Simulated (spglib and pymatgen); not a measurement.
**DyAsPt structure problem**

```
CELL_PARAMETERS angstrom
      4.26004     0.00000     0.00000
     -2.13002     3.68930     0.00000
      0.00000     0.00000    15.32744
ATOMIC_POSITIONS crystal
  Dy 0.00000 0.00000 0.00000
  Dy 0.00000 0.00000 0.50000
  Dy 0.00000 0.00000 0.75000
  Dy 0.00000 0.00000 0.25000
  As 0.66667 0.33333 0.38373
  As 0.33333 0.66667 0.61627
  As 0.33333 0.66667 0.88373
  As 0.66667 0.33333 0.11627
  Pt 0.66667 0.33333 0.86458
  Pt 0.33333 0.66667 0.13542
  Pt 0.33333 0.66667 0.36458
  Pt 0.66667 0.33333 0.63542
```

### Question
Write the same structure as an XYZ file.

### Answer

```xyz
12
Lattice="4.2600 0.0000 0.0000 -2.1300 3.6893 0.0000 0.0000 0.0000 15.3274" Properties=species:S:1:pos:R:3 pbc="T T T"
Dy     0.0000     0.0000     0.0000
Dy     0.0000     0.0000     7.6637
Dy     0.0000     0.0000    11.4956
Dy     0.0000     0.0000     3.8319
As     2.1300     1.2298     5.8816
As     0.0000     2.4595     9.4458
As     0.0000     2.4595    13.5453
As     2.1300     1.2298     1.7821
Pt     2.1300     1.2298    13.2518
Pt     0.0000     2.4595     2.0756
Pt     0.0000     2.4595     5.5881
Pt     2.1300     1.2298     9.7394
```

The structure is the DFT-relaxed one (GGA, GGA+U or r2SCAN) of Materials Project entry mp-1103232. (spglib and pymatgen; tolerance 0.01 Å.)
